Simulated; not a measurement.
**Nearest metal–metal distance (Å) in related cells**

A. VO2 (rutile, P4₂/mnm), parallel moments
B. VO2 (P2₁/c), parallel moments
C. NbO2 (rutile, P4₂/mnm)
D. NbO2 (I4₁/a)

Computed with an electronic-structure code (plane waves, PAW), its PAW set soft_1. Each column's cells are at rest at that level. Cells are local rest points, mostly with their start's symmetry. The d electrons get no Hubbard U. Larger cells are relaxed from a start prepared with the learned potential CHGNet, on a coarser mesh till forces fall under 0.03 eV/Å, which some starts already meet. Mean over the atoms of the rarer kind, with the range where they differ.

```tsv
cell	PBE
A	2.839
B	2.735
C	2.918
D	2.70
```

With PBE the value is lowest for D and highest for C.

The program is an electronic-structure code.
